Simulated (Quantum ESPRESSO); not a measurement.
## Quick settings and what they miss: TiNbB4 (P1, 6 atoms in the cell)

Self-consistent single point.

```yaml
crystal:
  lattice:
    - [3.07106, 0.00000, 0.00000]
    - [-1.53553, 2.65962, 0.00000]
    - [0.00000, 0.00000, 6.56529]
  atoms:
    - { symbol: Ti, position: [0.99914, 0.03006, 0.49735] }
    - { symbol: Nb, position: [0.99152, 0.97767, 0.00142] }
    - { symbol: B, position: [0.32281, 0.65246, 0.73313] }
    - { symbol: B, position: [0.67144, 0.31630, 0.26298] }
    - { symbol: B, position: [0.68592, 0.35959, 0.74215] }
    - { symbol: B, position: [0.32917, 0.66391, 0.26298] }
```

Method of the run: LDA (PZ), GBRV 1.5 ultrasoft (LDA) pseudopotentials (plane waves; Quantum ESPRESSO).

Base settings: ecutwfc = 50 Ry; ecutrho = 400 Ry; occupations = smearing; smearing = marzari-vanderbilt; degauss = 0.019992 Ry; potentials = {Ti: ti_lda_v1.4.uspp.F.UPF, Nb: nb_lda_v1.uspp.F.UPF, B: b_lda_v1.4.uspp.F.UPF}; K_POINTS = automatic 10 10 4 0 0 0; conv_thr = 1e-10 Ry.

Tight run (finer mesh or higher cutoff; not a proven limit): ecutwfc: 50 Ry → 70 Ry; ecutrho: 400 Ry → 560 Ry; conv_thr: 1e-10 Ry → 7.3e-11 Ry; K_POINTS: automatic 10 10 4 0 0 0 → automatic 14 14 6 0 0 0. It gave Fermi level (on the code's own zero) 16.66 eV; pressure -10.19 GPa; largest force (vector length) 1.562 eV/Å.

Quick runs, as changes from the base:
- A: the base itself
- B: conv_thr: 1e-10 Ry → 7.3e-05 Ry; K_POINTS: automatic 10 10 4 0 0 0 → automatic 4 4 4 1 1 1
- C: ecutwfc: 50 Ry → 40 Ry; ecutrho: 400 Ry → 320 Ry; K_POINTS: automatic 10 10 4 0 0 0 → automatic 6 6 6 1 1 1
- D: ecutwfc: 50 Ry → 25 Ry; ecutrho: 400 Ry → 200 Ry; smearing: marzari-vanderbilt → gaussian; degauss: 0.019992 Ry → 0.0147 Ry; conv_thr: 1e-10 Ry → 7.3e-06 Ry; K_POINTS: automatic 10 10 4 0 0 0 → automatic 4 4 4 0 0 0
- E: ecutwfc: 50 Ry → 30 Ry; ecutrho: 400 Ry → 240 Ry; conv_thr: 1e-10 Ry → 7.3e-06 Ry; K_POINTS: automatic 10 10 4 0 0 0 → automatic 6 6 6 0 0 0
- F: ecutwfc: 50 Ry → 35 Ry; ecutrho: 400 Ry → 280 Ry; degauss: 0.019992 Ry → 0.0147 Ry; K_POINTS: automatic 10 10 4 0 0 0 → automatic 4 4 4 1 1 1

Energies are extrapolated to zero smearing width, which holds to low order in the width alone (under cold and Methfessel-Paxton smearing the free energy itself is taken).

Dashes: pressure of B, D, E, not trusted under this conv_thr with d or f elements; time of D, under 30 s.

The count of work is k-points × plane waves × bands × iterations; it is no time. Core times come from one kind of shared machine and are given to one figure; runs under 30 s give none.

The starting cell comes from a database of computed structures (which also holds hypothetical and non-ambient phases and stackings), without a prior relaxation at this level. Its atoms were displaced at random from the sites of space group no. 191. Spin polarisation is off. In the base run, with a pressure of about -10 GPa the cell is away from its equilibrium volume at this level. In the base run, forces exceed 1 eV/Å.

| run | energy less tight (meV/atom) | pressure less tight (GPa) | largest miss in a force vector (eV/Å) | count of work / tight | core time / tight (rough) |
|---|---|---|---|---|---|
| A | 4.5 | 0.02 | 0.022 | 0.21 | 0.3 |
| B | 3.7 | – | 0.043 | 0.061 | 0.1 |
| C | 8.5 | 0.13 | 0.015 | 0.25 | 0.3 |
| D | 119.7 | – | 0.105 | 0.0098 | – |
| E | 15.1 | – | 0.037 | 0.044 | 0.06 |
| F | 8.5 | -0.16 | 0.049 | 0.062 | 0.08 |

Among the runs at the tight run's level, the energy misses run from 3.7 to 119.7 meV/atom.
